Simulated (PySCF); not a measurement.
Gas-phase reaction: InCl2 + 5 F ⇌ InF3 + 2 ClF

Method: PySCF energies plus ideal-gas RRHO corrections (1 bar). † marks an energy on the PBE0/def2-TZVP geometry and frequencies. CCSD(T) freezes the core. Open shells (unrestricted): InCl2 (multiplicity 2), F (multiplicity 2, electronic degeneracy 6); the rest are closed-shell singlets. Spin-orbit splitting is ignored; it lowers the true energy and changes the entropy of F. B3LYP is the form with VWN-RPA correlation. In: scalar-relativistic def2 core potential, no spin-orbit coupling. InCl2: computed as isolated molecules; such fragments, hydroxides, amides, oligomers or adducts are transient or little studied in the gas. CCSD(T) isn't extrapolated to the basis-set limit; its ΔH°(298 K) is -928.4 kJ in def2-SVP and -1042.1 kJ in def2-TZVPP. The harmonic model lacks anharmonicity and excited electronic states, which grow with temperature; levels with a mode under 35 cm⁻¹ are left out. Soft modes under 120 cm⁻¹ make the harmonic entropy rough for InCl2.

ΔH° and ΔS° at 298 K: B3LYP/def2-TZVP† -1069 kJ, -371 J/K; BLYP/def2-TZVP† -1161 kJ, -371 J/K; CCSD(T)/def2-SVP† -928 kJ, -371 J/K; CCSD(T)/def2-TZVPP† -1042 kJ, -371 J/K.

Task: With the heat capacities included, give log10 K (1 bar) at 1000, 1400, 1800, 2000, 2500 K from B3LYP/def2-TZVP†, BLYP/def2-TZVP†, CCSD(T)/def2-SVP†, CCSD(T)/def2-TZVPP†.

Result: 
```csv
T (K),B3LYP/def2-TZVP†,BLYP/def2-TZVP†,CCSD(T)/def2-SVP†,CCSD(T)/def2-TZVPP†
1000,36.0,40.8,28.6,34.6
1400,19.9,23.3,14.6,18.9
1800,10.9,13.6,6.8,10.1
2000,7.8,10.2,4.1,7.1
2500,2.1,4.0,-0.8,1.5
```
